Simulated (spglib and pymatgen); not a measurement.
Space group P2₁/m (No. 11); a = 7.8034 Å, b = 11.9931 Å, c = 9.3968 Å, α = 90.00°, β = 109.95°, γ = 90.00°

```
atom  site  symmetry       x       y       z
----  ----  --------  ------  ------  ------
Pd      4f         1  0.1116  0.1287  0.1020
Pd      4f         1  0.4103  0.1273  0.4428
Pd      2e         m  0.8564  0.2500  0.2099
Pd      2e         m  0.1569  0.2500  0.5511
S       4f         1  0.0366  0.6229  0.6006
S       4f         1  0.1474  0.0329  0.3196
S       4f         1  0.4168  0.1615  0.2055
Cl      4f         1  0.3619  0.1048  0.6795
Cl      2e         m  0.6647  0.2500  0.5498
Cl      4f         1  0.7872  0.1047  0.0249
Cl      2e         m  0.0946  0.2500  0.8950
```

Question: Decompose the zone-centre vibrations into irreducible representations and say which are IR or Raman active.

Answer: Point group 2/m, 36 atoms in the primitive cell, 108 modes. Γ = 29Ag + 25Bg + 25Au + 29Bu. Acoustic: Au + 2Bu. IR active: 24Au + 27Bu. Raman active: 29Ag + 25Bg. Silent: none. (Labels as in phonopy's character tables, standard setting.)

Coordinates from mp-30099 of the Materials Project (computed, not measured). Analysis: spglib and pymatgen, 0.01 Å.
